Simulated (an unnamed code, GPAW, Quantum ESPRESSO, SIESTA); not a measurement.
## One structure in several programs: BaCuTeF (P1, 8 atoms in the cell)

Self-consistent single point, at a second geometry (lattice scaled by 0.98). First geometry:

```yaml
crystal:
  lattice:
    - [4.44881, 0.00000, 0.00000]
    - [0.00000, 4.44881, 0.00000]
    - [0.00000, 0.00000, 9.52665]
  atoms:
    - { symbol: Ba, position: [0.99849, 0.49046, 0.65710] }
    - { symbol: Ba, position: [0.49738, 0.99905, 0.35059] }
    - { symbol: Cu, position: [0.99236, 0.00022, 0.99814] }
    - { symbol: Cu, position: [0.48893, 0.50458, 0.99943] }
    - { symbol: Te, position: [0.50047, 0.00880, 0.83386] }
    - { symbol: Te, position: [0.02380, 0.51412, 0.15878] }
    - { symbol: F, position: [0.49094, 0.49221, 0.50062] }
    - { symbol: F, position: [0.00765, 0.99056, 0.50147] }
```

Shared settings, as the unnamed code writes them: kpoints.mp_grid.grid = 3 3 2; scf.occupations.method = fixed. Potentials and cutoffs stand in the table.

```
code                                                                                                                                      model  ΔF from the first geometry (meV/atom)  pressure (GPa)  largest force (eV/Å)  gap on the mesh (eV)       cutoff
----------------  -----------------------------------------------------------------------------------------------------------------------------  -------------------------------------  --------------  --------------------  --------------------  -----------
SIESTA            GGA PBEsol, numerical atomic orbitals DZP, PseudoDojo PBEsol standard norm-conserving potentials (rewritten from UPF to PSML)                                    4.5            2.41                 1.060                 1.526  grid 300 Ry
unnamed                                                                                                         PBEsol, PAW files made with PBE                                  -12.6            0.16                 0.681                 0.950       420 eV
Quantum ESPRESSO                                                                           PBEsol, GBRV 1.5 ultrasoft (PBESOL) pseudopotentials                                   -6.8            0.85                 0.780                 0.909        50 Ry
GPAW                                                                                      PBEsol, GPAW PAW datasets PBEsol (made by gpaw-setup)                                   -7.6               –                 0.690                 0.975       900 eV
```

Size of the force on each atom (eV/Å): Sizes of forces hide their directions.

| code | Ba1 | Ba2 | Cu3 | Cu4 | Te5 | Te6 | F7 | F8 |
|---|---|---|---|---|---|---|---|---|
| SIESTA | 0.621 | 0.941 | 0.208 | 0.643 | 0.279 | 1.060 | 0.234 | 0.230 |
| unnamed code | 0.327 | 0.527 | 0.130 | 0.457 | 0.159 | 0.681 | 0.172 | 0.171 |
| Quantum ESPRESSO | 0.408 | 0.629 | 0.149 | 0.516 | 0.147 | 0.780 | 0.186 | 0.186 |
| GPAW | 0.401 | 0.625 | 0.131 | 0.459 | 0.169 | 0.690 | 0.187 | 0.188 |

A dash marks a value that a program does not give, or that is left out as unsure.

Gaps are read on the mesh.

On the unnamed code's run: spin-orbit coupling is off.

The spread over the programs that give each value: ΔF from the first geometry within 17.1 meV/atom; pressure within 2.25 GPa; largest force within 0.379 eV/Å; gap on the mesh within 0.617 eV.

SIESTA uses small atom-centred bases, whose incompleteness enters pressures, forces and empty levels differently from a plane-wave cutoff. The unnamed code's pressure is given at a fixed set of plane waves, as the other plane-wave codes print theirs; with its correction for the finite basis it is 0.29 GPa. The pressure of GPAW is left out: its cutoff lies under the one at which its stress was checked. In the pressure, SIESTA (by 1.90) lies more than 1 GPa from the median of the plane-wave programs. In the gap, SIESTA (by 0.576) lies more than 0.12 eV from the median of the plane-wave programs.

The starting cell comes from a database of computed structures (which also holds hypothetical and non-ambient phases and stackings), without a prior relaxation at this level. Its atoms were displaced at random from the sites of space group no. 129. For this run, on top of that: lattice scaled by 0.98.

Left out of this page: CP2K (unsound by tests on forces, stress, charge or solver warnings).

Keys are those of the unnamed code.
